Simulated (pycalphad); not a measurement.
An equivalent pycalphad script:

```python
from pycalphad import Database, equilibrium, calculate, variables as v
import numpy as np
db = Database('COST507.tdb')
comps = ['W', 'AL', 'VA']
phases = ['AL12W', 'AL2W', 'AL4W', 'AL5W', 'AL77W23', 'AL7W3', 'BCC_A2', 'FCC_A1', 'LIQUID']
eq = equilibrium(db, comps, phases, {v.X('AL'): 0.796, v.T: np.arange(3050, 499, -100), v.P: 101325, v.N: 1}, output=['HM', 'SM'])
```

CALPHAD calculation (pycalphad, COST 507 light-alloy database (1999)), 1 atm. No gas phase is included, though pure Al would boil below 3050 K. These are 1990s assessments: newer ones move some temperatures and phases. Phase fractions are per mole of atoms. Diffusion is slow at the low end, where real alloys seldom reach equilibrium.

Results at three of the temperatures:

```
T = 2650.00 K, P = 101325 Pa, N = 1 mol of atoms
G = -194105 J/mol, H = 80753 J/mol, S = 103.72 J/(mol K)  (SER reference)
chemical potentials (J/mol): W -184950, Al -196451
phase             fraction       x(W)      x(Al)
LIQUID              1.0000     0.2040     0.7960
```

```
T = 1650.00 K, P = 101325 Pa, N = 1 mol of atoms
G = -97466 J/mol, H = 47549 J/mol, S = 87.89 J/(mol K)  (SER reference)
chemical potentials (J/mol): W -95657, Al -97930
phase             fraction       x(W)      x(Al)
LIQUID              0.7522     0.1724     0.8276
AL7W3               0.2478     0.3000     0.7000
```

```
T = 750.00 K, P = 101325 Pa, N = 1 mol of atoms
G = -38074 J/mol, H = 698 J/mol, S = 51.70 J/(mol K)  (SER reference)
chemical potentials (J/mol): W -30731, Al -39956
phase             fraction       x(W)      x(Al)
AL4W                0.9947     0.2000     0.8000
BCC_A2              0.0053     0.9506     0.0494
```

Changes of the phase set, refined by bisection:

```
T (K)       phases above      phases below
------  ----------------  ----------------
1776.2            LIQUID     AL2W + LIQUID
1706.9     AL2W + LIQUID    AL7W3 + LIQUID
1648.2    AL7W3 + LIQUID  AL77W23 + LIQUID
1604.2  AL77W23 + LIQUID    AL4W + AL77W23
1571.0    AL4W + AL77W23     AL4W + BCC_A2
```

Database names, with the compositions (at.%) that they take in these runs: AL2W: Al 67 W 33; AL7W3: Al 70 W 30; AL4W: Al 80 W 20. BCC_A2 is bcc.
